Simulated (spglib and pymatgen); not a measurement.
## CaLaMgTaO₆ in Pc

Space group Pc (No. 7); a = 5.5859 Å, b = 5.7276 Å, c = 9.6804 Å, α = 90.00°, β = 125.23°, γ = 90.00°

| atom | site | symmetry | x | y | z |
|---|---|---|---|---|---|
| Ca | 2a | 1 | 0.7531 | 0.2044 | 0.7488 |
| La | 2a | 1 | 0.2392 | 0.2999 | 0.2477 |
| Mg | 2a | 1 | 0.9983 | 0.2465 | 0.4999 |
| Ta | 2a | 1 | 0.4987 | 0.2430 | 0.9993 |
| O | 2a | 1 | 0.6596 | 0.2177 | 0.2449 |
| O | 2a | 1 | 0.2675 | 0.0470 | 0.4570 |
| O | 2a | 1 | 0.8364 | 0.0537 | 0.0431 |
| O | 2a | 1 | 0.1640 | 0.5609 | 0.4563 |
| O | 2a | 1 | 0.7406 | 0.5355 | 0.0481 |
| O | 2a | 1 | 0.3425 | 0.7253 | 0.2550 |

How many optical modes are there at Γ, of which symmetry, and which show in IR and Raman spectra?

Point group m, 20 atoms in the primitive cell, 60 modes. Γ = 30A' + 30A''. Acoustic: 2A' + A''. IR active: 28A' + 29A''. Raman active: 28A' + 29A''. Silent: none. (Labels as in phonopy's character tables, standard setting.)

Coordinates from mp-684801 of the Materials Project (computed, not measured). By spglib and pymatgen, symprec 0.01 Å.
